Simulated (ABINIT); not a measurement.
Planning a run of ABINIT 10.8.3 on SnSe2 (P-3m1). The input:

```
acell 3*1.0 Angstrom
rprim 
  3.810999999987 0.000000000003 0.000000000000
  -1.905499999996 3.300422813810 0.000000000000
  0.000000000000 0.000000000000 6.136000000000
ntypat 2
znucl 50 34
natom 3
typat 1 2 2
xred 
  0.000000000000 0.000000000000 0.000000000000
  0.333333333333 0.666666666667 0.249000000000
  0.666666666667 0.333333333333 0.751000000000
pp_dirpath "pseudos"
pseudos "Sn.upf, Se.upf"
ecut 48
nspinor 2
iscf -2
irdden 1
kptopt 0
nkpt 39
kpt 
  0.00000000 0.00000000 0.00000000
  0.12500000 0.00000000 0.00000000
  0.25000000 0.00000000 0.00000000
  0.37500000 0.00000000 0.00000000
  0.50000000 0.00000000 0.00000000
  0.45833333 0.08333333 0.00000000
  0.41666666 0.16666666 0.00000000
  0.37500000 0.25000000 0.00000000
  0.33333333 0.33333333 0.00000000
  0.25000000 0.25000000 0.00000000
  0.16666666 0.16666666 0.00000000
  0.08333333 0.08333333 0.00000000
  0.00000000 0.00000000 0.00000000
  0.00000000 0.00000000 0.12500000
  0.00000000 0.00000000 0.25000000
  0.00000000 0.00000000 0.37500000
  0.00000000 0.00000000 0.50000000
  0.12500000 0.00000000 0.50000000
  0.25000000 0.00000000 0.50000000
  0.37500000 0.00000000 0.50000000
  0.50000000 0.00000000 0.50000000
  0.45833333 0.08333333 0.50000000
  0.41666666 0.16666666 0.50000000
  0.37500000 0.25000000 0.50000000
  0.33333333 0.33333333 0.50000000
  0.25000000 0.25000000 0.50000000
  0.16666666 0.16666666 0.50000000
  0.08333333 0.08333333 0.50000000
  0.00000000 0.00000000 0.50000000
  0.50000000 0.00000000 0.50000000
  0.50000000 0.00000000 0.37500000
  0.50000000 0.00000000 0.25000000
  0.50000000 0.00000000 0.12500000
  0.50000000 -0.00000000 0.00000000
  0.33333333 0.33333333 0.50000000
  0.33333333 0.33333333 0.37500000
  0.33333333 0.33333333 0.25000000
  0.33333333 0.33333333 0.12500000
  0.33333333 0.33333333 0.00000000
istwfk *1
nband 86
nbdbuf 6
tolwfr 1e-08
nstep 40
prtwf 0
prtvol 0
indata_prefix "in"
outdata_prefix "out"
tmpdata_prefix "tmp"
```

```sh
OMP_NUM_THREADS=1 mpirun -n 8 abinit run.abi > log
```

Estimate wall time and host memory on 8 MPI ranks of Intel Xeon 6975P-C (Granite Rapids), shared host.

It took 3 min; on shared hardware allow 91 s to 6.1 min. Peak host memory was 1.7 GiB.

[Paths, hosts, dates, memory and timing lines, banners, echoed tables and standing remarks are left out of the program output.]

[Logs are printed without paths, hosts, clocks, repeated set-up lines and the standing remarks that a program may print on its own settings, such as how far it seeks lower states.]

[Runs of the session that timed out or met a known fault of the program may be left out.]

[Hosts, paths, dates, database ids (printed as entryN), source tags and the programs' standing remarks are cut or masked in the printed files.]

[G0W0 gaps are taken among the corrected bands and points alone; a level outside them can change the order at an edge.]

[Where the unnamed code stands beside ABINIT at settings called matched, ABINIT's density can come from a denser mesh and the files from another edition; pairs whose starting gaps differed by over 0.03 eV were left out, so agreement reads better than it is.]
